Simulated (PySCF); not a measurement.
Gas-phase reaction: 2 ZrOCl2 + 4 Cl = 2 ZrCl4 + O2

Method: PySCF energies (xtb for GFN2) plus ideal-gas RRHO corrections (1 bar). † marks an energy on the PBE0/def2-TZVP geometry and frequencies; other levels use their own. Open shells (unrestricted): Cl (multiplicity 2, electronic degeneracy 6), O2 (multiplicity 3); the rest are closed-shell singlets. GFN2 has no spin-polarisation term. Spin-orbit splitting is ignored; it lowers the true energy and changes the entropy of Cl. B3LYP is the form with VWN-RPA correlation. Zr: scalar-relativistic def2 core potential, no spin-orbit coupling. ZrOCl2: computed as isolated molecules; such fragments, hydroxides, amides, oligomers or adducts are transient or little studied in the gas. The harmonic model lacks anharmonicity and excited electronic states, which grow with temperature; levels with a mode under 35 cm⁻¹ are left out. Soft modes under 120 cm⁻¹ make the harmonic entropy rough for ZrOCl2, ZrCl4.

| level | ΔE electronic, kJ | ΔH°(298 K), kJ | ΔS°(298 K), J/K | ΔG°(800 K), kJ |
|---|---|---|---|---|
| B3LYP/def2-TZVP† | -991 | -986 | -413 | -656 |
| BLYP/def2-TZVP† | -978 | -972 | -413 | -642 |
| GFN2-xTB | -1037 | -1032 | -377 | -731 |
| HF/def2-TZVP† | -845 | -839 | -413 | -509 |
| M06-2X/def2-TZVP† | -1050 | -1045 | -413 | -714 |
| PBE/def2-SVP | -1098 | -1093 | -407 | -768 |
| PBE0/def2-TZVP | -1050 | -1045 | -413 | -715 |
| r2SCAN/def2-TZVP† | -1080 | -1074 | -413 | -744 |
| ωB97M-V/def2-TZVP† | -1046 | -1040 | -413 | -710 |
ΔH° is lowest at PBE/def2-SVP and highest at HF/def2-TZVP†. No reference value is set beside these.
